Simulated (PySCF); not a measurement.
C2H4BF3, SMILES CBC(F)(F)F.

The structure is a stationary point at r2SCAN-D4/def2-SVP. This is a generated structure with no PubChem entry under its InChIKey; it may be hypothetical.

Calculation: PBE/def2-TZVP run with PySCF.

Isolated molecule, no solvent.

```yaml
total_energy: -402.73886 hartree
highest_occupied_level: -7.95 eV
lowest_empty_level: -2.98 eV
orbital_gap: 4.97 eV
dipole_moment: 2.39 D
quadrupole, principal values (traceless, Buckingham form, about the centre of nuclear charge): -2.15, -0.26, 2.41 D·Å
mean_static_polarisability: 42.1 bohr³ (6.24 Å³)
polarisability_principal_values: 36.9, 41.2, 48.3 bohr³
```
